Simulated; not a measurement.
A run for the program: R-B97M-V/def2-TZVPP on C3H6O (SMILES CCC=O).

Input for the program:
```yaml
crystal:
  periodic: [false, false, false]
  atoms:
    - {symbol: C, position_ang: [-1.04318669, 0.56642516, -0.02903321]}
    - {symbol: C, position_ang: [0.00135775, -0.48475905, 0.31248553]}
    - {symbol: C, position_ang: [1.35813901, -0.23351092, -0.28734207]}
    - {symbol: O, position_ang: [1.63997543, 0.70564043, -0.98525233]}
    - {symbol: H, position_ang: [-1.18983952, 0.63305939, -1.10698955]}
    - {symbol: H, position_ang: [-0.73094916, 1.55168022, 0.31697937]}
    - {symbol: H, position_ang: [-1.99952960, 0.32448967, 0.43524354]}
    - {symbol: H, position_ang: [0.14674304, -0.57734562, 1.39622735]}
    - {symbol: H, position_ang: [-0.30755513, -1.48633426, -0.01254731]}
    - {symbol: H, position_ang: [2.12484488, -0.99934503, -0.03977132]}
basis:
  gaussian:
    orbitals: def2-TZVPP
hamiltonian:
  xc: {name: B97M-V}
scf: {lower_state_search: off}
```

It printed:

```
WARN dft: RAYON_NUM_THREADS=1 ignored (pool sized by the plan → 1); use --threads N
Functional definition: B97M-V
these checks for a lower state are left out or cut short: stability, starts, cluster_reference, orbital_swaps, neighbouring_geometries, increment
integrals: 0.11 GiB planned
1045 factors; their error is unknown
mean field: 0.94 GiB planned
mean field evaluation 1: about -5248.3216 eV, gradient 6.4e1 eV
mean field evaluation 2: about -5235.4310 eV, gradient 9.8e1 eV
mean field evaluation 4: about -5257.1848 eV, gradient 7.8e0 eV
mean field evaluation 8: about -5257.3081 eV, gradient 3.2e-1 eV
mean field evaluation 16: about -5257.2768 eV, gradient 4.4e-4 eV
mean field -5257.27680230 eV, -193.2013589742 hartree, gradient 3.4e-6 eV, S^2 0.000000; 0 other end points of the search recorded, 0 dependent functions left out
reference -5257.27685536 eV, -193.2013609243 hartree; 16, 16 occupied and 192, 192 virtual orbitals, 1045 factors
Total energy: -5257.27685536 eV, -193.2013609243 hartree
Checks for a lower state left out: stability, starts, cluster_reference, orbital_swaps, neighbouring_geometries, increment
```

Self-consistency was reached.

Cost: around 3 core-seconds (rough).
